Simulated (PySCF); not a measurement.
BHN, SMILES [B]=N (connectivity only; charge and spin as stated), charge +1, multiplicity 1. Heavy atoms are numbered as in [B:1]=[NH:2]. Hydrogens are named by the atom that carries them.

The structure is a stationary point at r2SCAN-D4/def2-TZVPD. The spin state was assumed, not searched. The isomer is the one that the SMILES or the coordinates give; other isomers of the formula were not compared.

Computed with ωB97X/def2-TZVPD (PySCF).

ESP charges are fitted to the potential on shells at 1.4 to 2.0 van der Waals radii. Atomic charges (e), one atom of each kind:

```
atom     ESP fit  IAO
-------  -------  ---
B1          1.52    ?
N2 (NH)    -1.25    ?
H on N2     0.73    ?
```

Task: Complete the blanks. (An estimate is asked for; the answer gives what the named calculation found.)

Result: 
- B1, IAO: 0.92
- N2 (NH), IAO: -0.32
- H on N2, IAO: 0.40
